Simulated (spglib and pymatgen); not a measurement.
```cif
data_Ce8Sn12
_chemical_formula_sum 'Ce8 Sn12'
_space_group_name_H-M_alt 'P-1'
_space_group_IT_number 2
_space_group_name_Hall '-P 1'
_cell_length_a 6.42733
_cell_length_b 8.46331
_cell_length_c 11.14484
_cell_angle_alpha 107.031
_cell_angle_beta 96.672
_cell_angle_gamma 100.105
loop_
_space_group_symop_operation_xyz
  'x, y, z'
  '-x, -y, -z'
loop_
_atom_site_label
_atom_site_type_symbol
_atom_site_symmetry_multiplicity
_atom_site_Wyckoff_symbol
_atom_site_fract_x
_atom_site_fract_y
_atom_site_fract_z
_atom_site_occupancy
Ce1 Ce 2 i 0.33470 0.03520 0.74450 1
Ce2 Ce 2 i 0.95550 0.25280 0.05240 1
Ce3 Ce 2 i 0.55790 0.43130 0.33540 1
Ce4 Ce 2 i 0.12740 0.75510 0.38360 1
Sn1 Sn 2 i 0.04740 0.35350 0.37690 1
Sn2 Sn 2 i 0.35550 0.16710 0.49710 1
Sn3 Sn 2 i 0.43560 0.16940 0.05020 1
Sn4 Sn 2 i 0.32370 0.60040 0.13860 1
Sn5 Sn 2 i 0.21950 0.40460 0.86330 1
Sn6 Sn 2 i 0.17380 0.03880 0.22210 1
```

### Question
List the strongest reflections for Ag Kα radiation (λ = 0.560885 Å).

### Answer
Simulated powder pattern, Ag Kα, λ = 0.560885 Å (kinematic, ideal powder, no thermal factors, no anomalous dispersion; the 30 strongest lines at most, above 1 %, up to 2θ = 30°):

```
2θ (°)  d (Å)  I/Imax (%)                hkl
------  -----  ----------  -----------------
10.24   3.142          14  (2 -1 0)+(-2 0 1)
10.57   3.044          21     (120)+(1 -1 3)
10.85   2.968          16     (2 -1 1)+(112)
11.33   2.842          16           (1 -2 3)
11.47   2.806          16           (1 2 -3)
11.50   2.799          22           (2 1 -1)
11.63   2.767          55           (0 -1 4)
11.67   2.757         100     (022)+(2 -2 0)
11.80   2.728          57           (0 -3 2)
11.87   2.712          20           (2 -2 1)
11.88   2.709          33           (2 1 -2)
12.19   2.641          17           (1 -3 0)
12.45   2.586         6.8           (-1 0 4)
12.94   2.489          26              (202)
13.42   2.400          24           (-2 1 3)
13.57   2.374         8.3           (1 -2 4)
14.14   2.279         8.2        (014)+(023)
15.04   2.143          19     (203)+(1 -3 4)
15.60   2.067          14           (-2 1 4)
17.37   1.857         8.8  (2 -3 4)+(1 -4 4)
17.41   1.853         6.8     (1 4 -1)+(132)
17.72   1.821         7.0              (230)
20.12   1.606          16  (-4 1 1)+(2 4 -3)
20.94   1.543         7.3           (1 5 -2)
21.14   1.529         8.8     (142)+(1 4 -6)
22.47   1.439         7.3  (-2 3 5)+(4 -3 2)
22.95   1.410         7.7     (411)+(2 -5 5)
23.01   1.406         7.4     (4 -2 3)+(331)
23.69   1.366         7.9  (-4 3 3)+(3 -4 5)
24.29   1.333         7.1              (225)
```

The structure is the DFT-relaxed one (GGA, GGA+U or r2SCAN) of Materials Project entry mp-1213936. Worked out with spglib and pymatgen to 0.01 Å.
